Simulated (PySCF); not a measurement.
Gas-phase reaction: CH3NH2 + 2 C2H3 (vinyl) ⇌ CH2NH + C4H8 (isobutene)

Energies from PySCF (xtb for GFN2), thermal terms from the rigid-rotor harmonic-oscillator model, ideal gas at 1 bar. † marks an energy on the PBE0/def2-TZVP geometry and frequencies; other levels use their own. 6-31G* has spherical d functions here. Open shells (unrestricted): C2H3 (vinyl) (multiplicity 2); the rest are closed-shell singlets. GFN2 has no spin-polarisation term. B3LYP is the form with VWN-RPA correlation. CH2NH: computed as isolated molecules; such fragments, hydroxides, amides, oligomers or adducts are transient or little studied in the gas.

```json
[
 {"level": "B3LYP/6-31G*", "ΔH°(298 K), kJ": "-500"},
 {"level": "B3LYP/def2-TZVP†", "ΔH°(298 K), kJ": "-470"},
 {"level": "GFN2-xTB", "ΔH°(298 K), kJ": "___"},
 {"level": "M06-2X/def2-TZVP†", "ΔH°(298 K), kJ": "___"},
 {"level": "PBE/def2-SVP", "ΔH°(298 K), kJ": "___"},
 {"level": "PBE/def2-TZVP†", "ΔH°(298 K), kJ": "-488"},
 {"level": "r2SCAN/def2-TZVP†", "ΔH°(298 K), kJ": "-468"},
 {"level": "ωB97X-V/def2-TZVP†", "ΔH°(298 K), kJ": "___"}
]
```

Problem. What belongs in the gaps?

Solution. 
- GFN2-xTB, ΔH°(298 K), kJ: -597
- M06-2X/def2-TZVP†, ΔH°(298 K), kJ: -497
- PBE/def2-SVP, ΔH°(298 K), kJ: -507
- ωB97X-V/def2-TZVP†, ΔH°(298 K), kJ: -508
